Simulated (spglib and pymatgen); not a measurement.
Space group Fm-3c (No. 226); a = b = c = 11.607 Å, α = β = γ = 90.00°

```tsv
atom	site	symmetry	x	y	z
Ba	8a	432	0.2500	0.2500	0.2500
Cu	8b	m-3.	0.0000	0.0000	0.0000
Cu	96i	m..	0.0000	0.1145	0.1795
```

### Question
What layers does a cut along (001) meet, and what is the surface unit cell?

### Answer
Surface mesh 8.207 Å × 8.207 Å, angle 90.0°, area 67.36 Å². The stacking repeats (up to a lateral shift) every 5.803 Å. Layers (atoms within 0.1 Å grouped), per mesh:

```
layer  height (Å)  atoms  gap to next (Å)
-----  ----------  -----  ---------------
1            0.00    Cu4             0.76
2            0.76    Cu4             0.82
3            1.57    Ba2             0.82
4            2.39    Cu4             0.76
5            3.15    Cu4             1.33
6            4.47   Cu10             1.33
```

The structure is the DFT-relaxed one (GGA, GGA+U or r2SCAN) of Materials Project entry mp-642. (spglib and pymatgen; tolerance 0.01 Å.)
